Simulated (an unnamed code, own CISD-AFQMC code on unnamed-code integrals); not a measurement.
CH2Si, SMILES `C=[Si]` (lower singlet) (charge 0, multiplicity 1). This singlet lies 1.69 eV below the relaxed triplet at the level composite: frozen-core CCSD(T) with HF/cc-pVQZ and the correlation energy extrapolated as X^-3 from cc-pVTZ and cc-pVQZ, plus phaseless AFQMC minus CCSD(T) in cc-pVTZ // B3LYP-D3(BJ)/def2-TZVP (unnamed code), with a statistical error of ±0.01 eV.

Z-matrix (Å, degrees):
```
C
H 1 1.0889
H 1 1.0890 2 112.85
Si 1 1.7059 2 123.66 3 180.00
```
Charge 0, spin multiplicity 1.

Frozen-core energies in cc-pVTZ from the unnamed code at a geometry from B3LYP-D3(BJ)/def2-TZVP; the HF reference has <S^2> = 0.00 (restricted, and unstable towards unrestricted orbitals) and the T1 diagnostic is 0.016.

```json
[
 {"level": "HF", "energy (Ha)": "-327.89966", "difference from CCSDT(Q) (mHa)": "303.35"},
 {"level": "MP2", "energy (Ha)": "-328.16147", "difference from CCSDT(Q) (mHa)": "41.55"},
 {"level": "CCSD", "energy (Ha)": "-328.18678", "difference from CCSDT(Q) (mHa)": "16.23"},
 {"level": "CCSD(T)", "energy (Ha)": "-328.20111", "difference from CCSDT(Q) (mHa)": "1.90"},
 {"level": "CCSDT", "energy (Ha)": "-328.20195", "difference from CCSDT(Q) (mHa)": "1.06"},
 {"level": "phaseless AFQMC, CISD trial (own CISD-AFQMC code on the unnamed code integrals; ±0.37 mHa)", "energy (Ha)": "-328.20214", "difference from CCSDT(Q) (mHa)": "0.87"},
 {"level": "CCSDT(Q)", "energy (Ha)": "-328.20301", "difference from CCSDT(Q) (mHa)": "0.00"}
]
```
